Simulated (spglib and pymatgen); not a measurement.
## LaTm(Ge₂Ir)₂ in Immm

Space group Immm (No. 71); a = 4.340 Å, b = 8.856 Å, c = 16.186 Å, α = β = γ = 90.00°

```
atom  site  symmetry       x       y       z
----  ----  --------  ------  ------  ------
La      4g       m2m  0.0000  0.2609  0.0000
Tm      4j       mm2  0.0000  0.5000  0.2069
Ge      8l       m..  0.0000  0.1520  0.2016
Ge      4j       mm2  0.5000  0.0000  0.0785
Ge      4i       mm2  0.0000  0.0000  0.4197
Ir      8l       m..  0.0000  0.2528  0.3508
```

The cell is strained by +3 % along [001]; perpendicular directions and fractional coordinates are kept.

### Question
Which space group has the crystal after this change?

### Answer
Orthorhombic, point group mmm (order 8, from 8), Pearson symbol oI32. (No energy is implied.) Sites in one of the equivalent settings:

Space group Immm (No. 71); a = 4.340 Å, b = 8.856 Å, c = 16.671 Å, α = 90.00°, β = 90.00°, γ = 90.00°

| atom | site | symmetry | x | y | z |
|---|---|---|---|---|---|
| La | 4g | m2m | 0.0000 | 0.2609 | 0.0000 |
| Tm | 4j | mm2 | 0.0000 | 0.5000 | 0.2069 |
| Ge | 8l | m.. | 0.0000 | 0.1520 | 0.2016 |
| Ge | 4j | mm2 | 0.5000 | 0.0000 | 0.0785 |
| Ge | 4i | mm2 | 0.0000 | 0.0000 | 0.4197 |
| Ir | 8l | m.. | 0.0000 | 0.2528 | 0.3508 |

Structure: Materials Project mp-16965, relaxed with DFT. By spglib and pymatgen, symprec 0.01 Å.
